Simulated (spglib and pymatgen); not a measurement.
Space group P222 (No. 16); a = 8.622 Å, b = 8.627 Å, c = 8.631 Å, α = β = γ = 90.00°

| atom | site | symmetry | x | y | z |
|---|---|---|---|---|---|
| Ba | 1a | 222 | 0.0000 | 0.0000 | 0.0000 |
| Ba | 1h | 222 | 0.5000 | 0.5000 | 0.5000 |
| Ba | 1e | 222 | 0.5000 | 0.5000 | 0.0000 |
| Ba | 1b | 222 | 0.5000 | 0.0000 | 0.0000 |
| Sr | 1f | 222 | 0.5000 | 0.0000 | 0.5000 |
| Sr | 1g | 222 | 0.0000 | 0.5000 | 0.5000 |
| Sr | 1c | 222 | 0.0000 | 0.5000 | 0.0000 |
| Sr | 1d | 222 | 0.0000 | 0.0000 | 0.5000 |
| Y | 4u | 1 | 0.2482 | 0.2496 | 0.2525 |
| Bi | 4u | 1 | 0.2478 | 0.2496 | 0.7467 |
| O | 4u | 1 | 0.7258 | 0.0061 | 0.2188 |
| O | 4u | 1 | 0.2107 | 0.7160 | 0.0079 |
| O | 4u | 1 | 0.0058 | 0.2124 | 0.7108 |
| O | 4u | 1 | 0.2138 | 0.5069 | 0.2898 |
| O | 4u | 1 | 0.2884 | 0.2145 | 0.5059 |
| O | 4u | 1 | 0.5073 | 0.2798 | 0.2244 |

**Question.** Generate every atomic position in the conventional cell.

**Answer.** 40 atoms, in fractional coordinates:

| atom | x | y | z |
|---|---|---|---|
| Ba | 0.0000 | 0.0000 | 0.0000 |
| Ba | 0.5000 | 0.5000 | 0.5000 |
| Ba | 0.5000 | 0.5000 | 0.0000 |
| Ba | 0.5000 | 0.0000 | 0.0000 |
| Sr | 0.5000 | 0.0000 | 0.5000 |
| Sr | 0.0000 | 0.5000 | 0.5000 |
| Sr | 0.0000 | 0.5000 | 0.0000 |
| Sr | 0.0000 | 0.0000 | 0.5000 |
| Y | 0.2482 | 0.2496 | 0.2525 |
| Y | 0.2482 | 0.7504 | 0.7475 |
| Y | 0.7518 | 0.2496 | 0.7475 |
| Y | 0.7518 | 0.7504 | 0.2525 |
| Bi | 0.2478 | 0.2496 | 0.7467 |
| Bi | 0.2478 | 0.7504 | 0.2533 |
| Bi | 0.7522 | 0.2496 | 0.2533 |
| Bi | 0.7522 | 0.7504 | 0.7467 |
| O | 0.2742 | 0.0061 | 0.7812 |
| O | 0.2742 | 0.9939 | 0.2188 |
| O | 0.7258 | 0.0061 | 0.2188 |
| O | 0.7258 | 0.9939 | 0.7812 |
| O | 0.2107 | 0.2840 | 0.9921 |
| O | 0.2107 | 0.7160 | 0.0079 |
| O | 0.7893 | 0.2840 | 0.0079 |
| O | 0.7893 | 0.7160 | 0.9921 |
| O | 0.0058 | 0.2124 | 0.7108 |
| O | 0.0058 | 0.7876 | 0.2892 |
| O | 0.9942 | 0.2124 | 0.2892 |
| O | 0.9942 | 0.7876 | 0.7108 |
| O | 0.2138 | 0.4931 | 0.7102 |
| O | 0.2138 | 0.5069 | 0.2898 |
| O | 0.7862 | 0.4931 | 0.2898 |
| O | 0.7862 | 0.5069 | 0.7102 |
| O | 0.2884 | 0.2145 | 0.5059 |
| O | 0.2884 | 0.7855 | 0.4941 |
| O | 0.7116 | 0.2145 | 0.4941 |
| O | 0.7116 | 0.7855 | 0.5059 |
| O | 0.4927 | 0.2798 | 0.7756 |
| O | 0.4927 | 0.7202 | 0.2244 |
| O | 0.5073 | 0.2798 | 0.2244 |
| O | 0.5073 | 0.7202 | 0.7756 |

Structure: Materials Project mp-1516562, relaxed with DFT. Worked out with spglib and pymatgen to 0.01 Å.
